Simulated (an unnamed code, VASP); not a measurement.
# Cross-check of AlN between VASP and the unnamed code

Wanted: the spread between two codes on one cell, functional and k mesh.

Main program and level: unnamed code; plane waves, with VASP 6.6.1 beside it; single point at PBEsol.

## (1) Set-up

Symmetry: P6_3mc, No. 186, hexagonal system. The conventional cell has a = 3.111 Å, b = 3.111 Å, c = 4.978 Å, α = 90.00°, β = 90.00°, γ = 120.00°. Al has 4 N at 1.89 to 1.92 Å nearest. N has 4 Al at 1.89 to 1.92 Å nearest. Farther neighbours and most contacts between anions are not listed.

Structure file:

```cif
data_structure
_symmetry_space_group_name_H-M 'P6_3mc'
_symmetry_Int_Tables_number 186
_cell_length_a 3.1110
_cell_length_b 3.1110
_cell_length_c 4.9780
_cell_angle_alpha 90.000
_cell_angle_beta 90.000
_cell_angle_gamma 120.000
_cell_volume 41.72
loop_
_atom_site_label
_atom_site_type_symbol
_atom_site_symmetry_multiplicity
_atom_site_Wyckoff_symbol
_atom_site_fract_x
_atom_site_fract_y
_atom_site_fract_z
_atom_site_occupancy
Al1 Al 2 b 0.66667 0.33333 0.50000 1
N1 N 2 b 0.66667 0.33333 0.88500 1
```

## (2) the unnamed code: single point, PBEsol

The unnamed code runs on its default PAW (the set named soft_2) files.

A single point gives forces, pressure and levels at one fixed geometry, so differences don't come from the geometry; what else differs is listed under the comparison.

Contents of input.yaml:

```yaml
crystal:
  lattice:
    - [3.111, 0.0, 0.0]
    - [-1.5555, 2.6942050312, 0.0]
    - [0.0, 0.0, 4.978]
  atoms:
    - { symbol: Al, position: [0.6666666667, 0.3333333333, 0.5] }
    - { symbol: Al, position: [0.3333333333, 0.6666666667, 0.0] }
    - { symbol: "N", position: [0.6666666667, 0.3333333333, 0.885] }
    - { symbol: "N", position: [0.3333333333, 0.6666666667, 0.385] }
hamiltonian:
  xc: pbesol
  pseudopotentials: { kind: paw }
kpoints:
  mp_grid: { grid: [12, 12, 6] }
scf:
  occupations: { method: gaussian, width: 0.05 }
  n_extra_bands: 5
output:
  forces: true
  stress: true
  eigenvalues: true
```

Command:

```bash
dft run input.yaml --threads 2 --pin off --max-ram 4608MiB --backend cpu --events-out ev --progress --plain --runs-dir out
```

Numbers of over 12 decimals in the logs are rounded to 6 here.

Output:

```text
scf.n_extra_bands = 5 over 8 filled bands (N_el = 16.0): the run solves 13 bands
Engine: dft, x86_64-unknown-linux-gnu
Pseudopotentials: kind: paw
Pseudopotential: Al, paw, valence charge 3, recommended cutoff 420 eV (normal), Al.paw
Pseudopotential: N, paw, valence charge 5, recommended cutoff 420 eV (normal), N.paw
Functional definition: PBEsol
  exchange = pbesol_x
  correlation = pbesol_c
Crystal: 4 atoms, lattice volume = 41.724 Å³
Basis set: ecut = 420 eV, 809 PW (Γ), exchange–correlation on 48×48×72 points (8 copies of the dense FFT grid, shifted against one another)
Bands: 13, of which v1, the nominal top of the filled ones, is band 8 counted from 1 (7 counted from 0)
Symmetry: 12 space group operations
Space group: P63mc (ITA 186), of the structure as read, at distance tolerance 3.5e-5 Å
k-points: 76 of 864 (time reversal used)
Non-local potential: Al, projectors of the file, l = 0: 2, l = 1: 2, l = 2: 1
Non-local potential: N, projectors of the file, l = 0: 2, l = 1: 2, l = 2: 1
PAW form: soft (Blöchl's): semilocal exchange-correlation on the pseudo side does not see the compensation charge
PAW frozen core: Al, regenerated for the run's functional, and the local potential with it (the file was generated under x = pbe(κ = 0.804, μ = 0.219515), c = pbe(β = 0.066725))
PAW frozen core: N, regenerated for the run's functional, and the local potential with it (the file was generated under x = pbe(κ = 0.804, μ = 0.219515), c = pbe(β = 0.066725))
PAW one-centre angular grid: Al, 110 points (default); XC on 64 Gauss nodes
PAW one-centre angular grid: N, 110 points (default); XC on 64 Gauss nodes
Initial density: superposition of atomic densities (neutral atoms: chi_scale 0, normalization atom), corrected by the library's trained network
Initial wavefunctions: pseudopotential atomic-orbital guess
Functional: x = pbesol(κ = 0.804, μ = 0.123457), c = pbesol(β = 0.046)
SCF iter   1: F=—  HF=-1811.927656 eV  |F-HF|=—  |Δ(HF+E_count)|=         —  Δρ=1.04e-2  dr2=4.78e-2  ethr=1.77e-3  ⟨swp⟩=5.4  Hψ=6240  notcnv=0
preconditioner: auto → none  [insulator: Δε(μ)=3.994 eV  Ē_g=13.633 eV  σ=0.050 eV  W_gap=1.00  n_scr=2 (ndim 8)  ℏωp=23.0 eV  f_vac=0.000  D(μ)=0.00/eV (n_scr^D=0)  ε∞_Penn≈3.8]
SCF iter   2: F=—  HF=-1811.914264 eV  |F-HF|=—  |Δ(HF+E_count)|=   1.34e-2  Δρ=1.71e-3  dr2=1.48e-3  ethr=2.99e-4  ⟨swp⟩=2.9  Hψ=2221  notcnv=0  defer=62
SCF iter   3: F=—  HF=-1811.913911 eV  |F-HF|=—  |Δ(HF+E_count)|=   3.53e-4  Δρ=4.65e-4  dr2=4.72e-5  ethr=9.26e-6  ⟨swp⟩=2.7  Hψ=1528  notcnv=0  defer=66
SCF iter   4: F=—  HF=-1811.913774 eV  |F-HF|=—  |Δ(HF+E_count)|=   1.37e-4  Δρ=1.59e-5  dr2=4.05e-8  ethr=6.25e-10  ⟨swp⟩=7.3  Hψ=6264  notcnv=0
iter 5 did not close the SCF: its close was put off for the readings that it lacked (scf_convergence_deferred on its scf_iter line)
SCF iter   5: F=-1811.913774 eV  HF=-1811.913774 eV  |F-HF|=6.04e-10  |Δ(HF+E_count)|=   1.43e-8  Δρ=2.40e-6  dr2=8.19e-10  ethr=2.53e-10  ⟨swp⟩=2.0  Hψ=1271  notcnv=0
SCF iter   6: F=-1811.913774 eV  HF=-1811.913774 eV  |F-HF|=7.05e-12  |Δ(HF+E_count)|=  7.50e-10  Δρ=2.40e-7  dr2=1.61e-11  ethr=5.12e-12  ⟨swp⟩=1.2  Hψ=2884  notcnv=0
SCF 1 converged in 6 iterations: F = -1811.913774 eV  dr2 = 1.61e-11
  greatest PAW one-centre occupation: 0.785 electrons in one spin orbital (limit 2), on the N atom at site 3 (counted from 0), in its partial waves of l = 0
SCF converged after 6 iterations
Free energy (F): -1811.913774 eV
Harris-Foulkes:  -1811.913774 eV  (|F-HF|=7.05e-12)
Internal energy: -1811.913774 eV  (E = F + TS)
E sigma→0 (E₀):  -1811.913774 eV
Fermi energy:    9.157487 eV
--- Per-component energies (eV) ---
  E_band       = 28.921992
  E_kinetic    = 317.755256
  E_local      = -445.649378  (includes V_loc(G=0)·N_el)
  E_nonlocal   = 111.318361
  E_hartree    = 153.576287
  E_xc         = -201.456435
  E_vxc        = -215.025340  (∫ρ·V_xc dr)
  E_paw        = -1155.517568  (= ΣΔE_a)
  E_vpaw       = -46.629671  (= ΣTr[D̂ρ^β])
  E_aug_tail   = 0.000187  (compensation charges beyond the density's cutoff)
  E_ewald      = -592.034960
  E_core_change = 0.094476  (= ΣΔE_core)
  E_smearing   = -0.000000  (= −TS)
  E_closure    = 0.000000  (closes the sum)
  Σ components = -1811.913774   (vs F -1811.913774, Δ=0.00e0)
--- Forces (eV/Å), atoms counted from 1 ---
  atom   1  Al     0.00000000     0.00000000     0.17660303
  atom   2  Al     0.00000000    -0.00000000     0.17660303
  atom   3  N      0.00000000    -0.00000000    -0.17660475
  atom   4  N     -0.00000000     0.00000000    -0.17660475
  max |Σ_I F_I| component: 3.46e-6 eV/Å
--- Stress (GPa, compression-positive) ---
        1.219469      -0.000000       0.000000
       -0.000000       1.219469       0.000000
        0.000000       0.000000      -0.749864
  P = ⅓ Tr σ = 0.5630 GPa (5.630 kbar)
--- Band table (eV; the first three rows and the last of 76) ---
  k-point 0: bands = [... 4 lower, 6.1703, 6.8261, 6.8261, 7.1207, 11.1943, 13.6448, 17.6162, 18.0985, ... 1 higher]
  k-point 1: bands = [... 4 lower, 6.2121, 6.5012, 6.7795, 6.7795, 11.7005, 13.7135, 17.4362, 18.0676, ... 1 higher]
  k-point 2: bands = [... 4 lower, 6.3270, 6.3270, 6.6546, 6.6546, 12.6633, 13.7816, 17.1435, 18.1051, ... 1 higher]
  k-point 75: bands = [... 4 lower, 3.1366, 3.1366, 6.2936, 6.2936, 14.3773, 14.3773, 14.7572, 14.7572, ... 1 higher]
```

It took 1.5 s on 2 threads of Intel Xeon Platinum 8488C (Sapphire Rapids), shared host; peak memory 0.4 GiB.

The run ends at a pressure of 0.56 GPa, with forces up to 0.18 eV/Å.

## (3) VASP: single point, PBEsol

The same cell, functional, mesh and smearing now go to VASP, with its own data sets and cutoff.

Lines of VASP's logs that name or quote its potential files are left out.

Contents of INCAR:

```
SYSTEM = AlN
PREC = Accurate
ENCUT = 520
EDIFF = 1E-05
NELM = 100
ISMEAR = 0
SIGMA = 0.05
LREAL = .FALSE.
ALGO = Normal
GGA = PS
NBANDS = 14
LORBIT = 11
LWAVE = .FALSE.
LCHARG = .FALSE.
KPAR = 8
```

Contents of POSCAR:

```
AlN
1.0
    3.1110000000      0.0000000000      0.0000000000
   -1.5555000000      2.6942050312      0.0000000000
    0.0000000000      0.0000000000      4.9780000000
Al N
2 2
Direct
    0.6666666667      0.3333333333      0.5000000000
    0.3333333333      0.6666666667      0.0000000000
    0.6666666667      0.3333333333      0.8850000000
    0.3333333333      0.6666666667      0.3850000000
```

Contents of KPOINTS:

```
Automatic mesh
0
Gamma
12 12 6
0 0 0
```

PAW data sets: Al and N (PBE family, release 64).

Command:

```bash
mpirun -np 8 vasp_std
```

Output:

```text
[banner, memory and clock lines left out]
running    8 mpi-ranks, on    1 nodes
 distrk:  each k-point on    1 cores,    8 groups
 distr:  one band on    1 cores,    1 groups

 POSCAR found type information on POSCAR AlN
 POSCAR found :  2 types and       4 ions
|                                                                             |
|           W    W    AA    RRRRR   N    N  II  N    N   GGGG   !!!           |
|           W    W   A  A   R    R  NN   N  II  NN   N  G    G  !!!           |
|           W    W  A    A  R    R  N N  N  II  N N  N  G       !!!           |
|           W WW W  AAAAAA  RRRRR   N  N N  II  N  N N  G  GGG   !            |
|           WW  WW  A    A  R   R   N   NN  II  N   NN  G    G                |
|           W    W  A    A  R    R  N    N  II  N    N   GGGG   !!!           |
|                                                                             |
|     For optimal performance we recommend to set                             |
|       NCORE = 2 up to number-of-cores-per-socket                            |
|     NCORE specifies how many cores store one orbital (NPAR=cpu/NCORE).      |
|     This setting can greatly improve the performance of VASP for DFT.       |
|     The default, NCORE=1 might be grossly inefficient on modern             |
|     multi-core architectures or massively parallel machines. Do your        |
|     Unfortunately you need to use the default for GW and RPA                |
|     calculations (for HF NCORE is supported but not extensively tested      |
|     yet).                                                                   |
|                                                                             |

|                                                                             |
|               ----> ADVICE to this user running VASP <----                  |
|                                                                             |
|     You enforced a specific xc type in the INCAR file but a different       |
|     [... a line on the potential file left out ...]
|     I HOPE YOU KNOW WHAT YOU ARE DOING!                                     |
|                                                                             |

 LDA part: xc-table for (Slater+PW92), standard interpolation
 POSCAR, INCAR and KPOINTS ok, starting setup
 FFT: planning ... GRIDC
 FFT: planning ... GRID_SOFT
 FFT: planning ... GRID
 WAVECAR not read
 entering main loop
       N       E                     dE             d eps       ncg     rms          rms(c)
DAV:   1     0.447276510580E+02    0.44728E+02   -0.73937E+03  2128   0.102E+03
DAV:   2    -0.319017658973E+02   -0.76629E+02   -0.69767E+02  2984   0.202E+02
DAV:   3    -0.357386194430E+02   -0.38369E+01   -0.38196E+01  2908   0.467E+01
DAV:   4    -0.357655452301E+02   -0.26926E-01   -0.26923E-01  2344   0.455E+00
DAV:   5    -0.357658809743E+02   -0.33574E-03   -0.33571E-03  2884   0.516E-01    0.117E+01
DAV:   6    -0.313551125376E+02    0.44108E+01   -0.11923E+01  2698   0.256E+01    0.425E+00
DAV:   7    -0.313462865388E+02    0.88260E-02   -0.74141E-01  2374   0.592E+00    0.288E+00
DAV:   8    -0.313155424687E+02    0.30744E-01   -0.89736E-02  2512   0.269E+00    0.546E-01
DAV:   9    -0.313092200400E+02    0.63224E-02   -0.21023E-02  2836   0.106E+00    0.250E-01
DAV:  10    -0.313096024278E+02   -0.38239E-03   -0.16620E-03  2422   0.286E-01    0.162E-01
DAV:  11    -0.313095228063E+02    0.79622E-04   -0.14847E-04  2782   0.947E-02    0.347E-02
DAV:  12    -0.313095212950E+02    0.15113E-05   -0.58711E-06  1614   0.222E-02
   1 F= -.31309521E+02 E0= -.31309521E+02  d E =-.115183E-12
```

From OUTCAR (step 3):

```text
ion  position               nearest neighbor table
   1  0.667  0.333  0.500-   4 1.89   4 1.89   4 1.89   3 1.92   2 3.07   2 3.07   2 3.07   2 3.07
                             2 3.07   2 3.07
   2  0.333  0.667  0.000-   3 1.89   3 1.89   3 1.89   4 1.92   1 3.07   1 3.07   1 3.07   1 3.07
                             1 3.07   1 3.07
   3  0.667  0.333  0.885-   2 1.89   2 1.89   2 1.89   1 1.92
   4  0.333  0.667  0.385-   1 1.89   1 1.89   1 1.89   2 1.92

  LATTYP: Found a hexagonal cell.
 ALAT       =     3.1110000000
 C/A-ratio  =     1.6001285760

 Subroutine GETGRP returns: Found 12 space group operations
 (whereof  6 operations were pure point group operations)

The static configuration has the point symmetry C_3v.
 The point group associated with its full space group is C_6v.

 Found     76 irreducible k-points:

   k-points           NKPTS =     76   k-points in BZ     NKDIM =     76   number of bands    NBANDS=     14

   dimension x,y,z NGX =    24 NGY =   24 NGZ =   40
   dimension x,y,z NGXF=    48 NGYF=   48 NGZF=   80

   ENCUT  =  520.0 eV  38.22 Ry    6.18 a.u.   5.78  5.78  9.26*2*pi/ulx,y,z

   NELECT =      16.0000    total number of electrons

 k-points in reciprocal lattice and weights: Automatic mesh
   0.00000000  0.00000000  0.00000000       0.001
   0.08333333  0.00000000  0.00000000       0.007
   0.16666667  0.00000000  0.00000000       0.007
   0.25000000 -0.00000000  0.00000000       0.007
   0.33333333 -0.00000000  0.00000000       0.007
   0.41666667  0.00000000  0.00000000       0.007
   0.50000000 -0.00000000  0.00000000       0.003
   0.08333333  0.08333333  0.00000000       0.007
   0.16666667  0.08333333  0.00000000       0.014
[...]
0.33333333  0.25000000  0.50000000       0.014
   0.33333333  0.33333333  0.50000000       0.002

 average (electrostatic) potential at core
       1 -71.3548       2 -71.3548       3 -59.9877       4 -59.9877

 E-fermi :   6.3484

 k-point     1 :       0.0000    0.0000    0.0000
  band No.  band energies     occupation
    ...
      4       5.1779      2.00000
      5       5.1779      2.00000
      6       5.8337      2.00000
      7       5.8337      2.00000
      8       6.1278      2.00000
      9      10.2180      0.00000
     10      12.6587      0.00000
     11      16.6291      0.00000
     12      17.1093      0.00000
     13      17.1093      0.00000
    ...

 k-point     2 :       0.0833    0.0000    0.0000
  band No.  band energies     occupation
    ...
      4       4.7621      2.00000
      5       5.0600      2.00000
      6       5.4200      2.00000
      7       5.8214      2.00000
      8       6.0877      2.00000
      9      10.6360      0.00000
     10      13.0274      0.00000
     11      16.2558      0.00000
     12      16.4888      0.00000
     13      17.3676      0.00000
    ...

 k-point     3 :       0.1667    0.0000    0.0000
  band No.  band energies     occupation
    ...
      4       3.7491      2.00000
      5       4.5423      2.00000
      6       4.7834      2.00000
      7       5.7556      2.00000
      8       5.9498      2.00000
      9      11.4865      0.00000
     10      13.7113      0.00000
     11      15.1692      0.00000
     12      15.7403      0.00000
     13      18.0676      0.00000
    ...

  Total        0.3022786      0.3022786     -0.2164278      0.0000000     -0.0000000      0.0000000
  in kB       11.6073338     11.6073338     -8.3107107      0.0000000     -0.0000000      0.0000000
  external PRESSURE =       4.9679856 kB  Pullay stress =       0.0000000 kB

  energy-cutoff  :      520.00
  volume of cell :       41.72
      direct lattice vectors                 reciprocal lattice vectors
     3.111000000  0.000000000  0.000000000     0.321440051  0.185583500  0.000000000
    -1.555500000  2.694205031  0.000000000     0.000000000  0.371167000  0.000000000
     0.000000000  0.000000000  4.978000000     0.000000000  0.000000000  0.200883889

 POSITION                                       TOTAL-FORCE (eV/Angst)
 -----------------------------------------------------------------------------------
      1.55550      0.89807      2.48900         0.000000      0.000000      0.177939
     -0.00000      1.79614      0.00000        -0.000000     -0.000000      0.177939
      1.55550      0.89807      4.40553         0.000000     -0.000000     -0.177939
     -0.00000      1.79614      1.91653        -0.000000      0.000000     -0.177939
 -----------------------------------------------------------------------------------
    total drift:                               -0.000000      0.000000      0.000662

  FREE ENERGIE OF THE ION-ELECTRON SYSTEM (eV)
  ---------------------------------------------------
  free  energy   TOTEN  =       -31.3095212950 eV

  energy  without entropy=      -31.3095212950  energy(sigma->0) =      -31.30952129

 total charge
# of ion       s       p       d       tot
------------------------------------------
    1        0.369   0.443   0.000   0.812
    2        0.369   0.443   0.000   0.812
    3        1.217   2.628   0.000   3.846
    4        1.217   2.628   0.000   3.846
--------------------------------------------------
tot          3.173   6.142   0.000   9.315

[... 3 further parts left out ...]
```

The run ends at a pressure of 0.50 GPa, with forces up to 0.18 eV/Å.

## (4) Side by side

Known differences besides the potentials themselves: the cutoff is 420 eV in the unnamed code and 520 eV in VASP; the unnamed code makes its cores anew for this functional, VASP keeps those of its PBE data sets; VASP leaves aspherical gradient terms in its spheres out (LASPH is not set), the unnamed code keeps them. Total energies have different zeros and are not compared.

Compared:

| quantity | unnamed code | VASP | difference |
| --- | --- | --- | --- |
| pressure (GPa) | 0.56 | 0.50 | +0.07 |
| pressure without the unnamed code's Pulay correction (GPa) | 0.04 | 0.50 | -0.45 |
| gap on the k mesh (eV) | 4.074 | 4.090 | -0.017 |

Forces (eV/Å; atoms numbered as in POSCAR):

| atom | unnamed code x, y, z | VASP x, y, z |
| --- | --- | --- |
| Al1 | 0.000, 0.000, 0.177 | 0.000, 0.000, 0.178 |
| Al2 | 0.000, 0.000, 0.177 | 0.000, 0.000, 0.178 |
| N3 | 0.000, 0.000, -0.177 | 0.000, 0.000, -0.178 |
| N4 | 0.000, 0.000, -0.177 | 0.000, 0.000, -0.178 |

The forces differ by 0.8 meV/Å r.m.s., which is 0.7 % of the r.m.s. force of 0.10 eV/Å (both taken over all components). A gap on the mesh is an upper bound, since the band edges may lie between its points. The unnamed code's pressure holds a Pulay correction of 0.52 GPa; VASP's holds none.

## (5) Summary of results

| Item | Value |
| --- | --- |
| r.m.s. force difference (single point, PBEsol) | 0.77 meV/Å |

The r.m.s. force difference is 0.77 meV/Å (single point, PBEsol), within the 12 meV/Å picked in this series as the mark of a large difference. 1 further run of this series is not shown here. Such differences can come from data sets, numerical settings and the points named under the comparisons, not from the functional's error against experiment.

[Lines on the potential files, build, host, timing and source positions are cut from VASP's logs without a mark.]

[Logs are printed without paths, hosts, clocks, repeated set-up lines and the standing remarks that a program may print on its own settings, such as how far it seeks lower states.]

[Hosts, paths, dates, database ids (printed as entryN), source tags and the programs' standing remarks are cut or masked in the printed files.]
